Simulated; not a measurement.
Band structure of MgGa2 (C2/m, 6 atoms in the cell).

```
MgGa2
1.0
    5.26432    -1.64037     0.00000
    5.26432     1.64037     0.00000
   -2.18667     0.00000     6.42874
Mg Ga
2 4
Cartesian
  4.59195   0.00000   1.38771
  3.75003   0.00000   5.04103
  1.73368   0.00000   0.85702
  6.60829   0.00000   5.57172
  7.93901   0.00000   2.92546
  0.40296   0.00000   3.50328
```

Method: LDA (PW92), default PAW files made with PBE (plane waves).

Settings: kpoints.mp_grid.grid = 9 9 4; hamiltonian.xc = lda; hamiltonian.pseudopotentials = {kind: paw} (the program's default PAW files); scf.occupations.method = gaussian; scf.occupations.width = 0.2 eV; kpoints.band_path.npoints = 10.

The starting cell comes from a database of computed structures (which also holds hypothetical and non-ambient phases and stackings), without a prior relaxation at this level.

Levels in eV from the Fermi level, bands 32 to 39:
| point | 32 | 33 | 34 | 35 | 36 | 37 | 38 | 39 |
|---|---|---|---|---|---|---|---|---|
| Γ | -4.67 | -3.75 | -3.17 | -2.74 | 2.50 | 2.67 | 3.08 | 3.28 |
| Y | -6.55 | -3.27 | -3.05 | 1.83 | 2.41 | 2.54 | 2.76 | 3.00 |
| F | -5.75 | -4.61 | -2.11 | -0.67 | 1.22 | 1.87 | 3.14 | 3.77 |
| L | -6.18 | -2.95 | -2.69 | 1.07 | 1.56 | 2.49 | 2.89 | 3.15 |
| I | -5.28 | -3.60 | -2.87 | -1.09 | -0.71 | 0.07 | 0.36 | 1.69 |

Bands cross the Fermi level along this path, so the cell is metallic at this level.

Keys are those of the program.
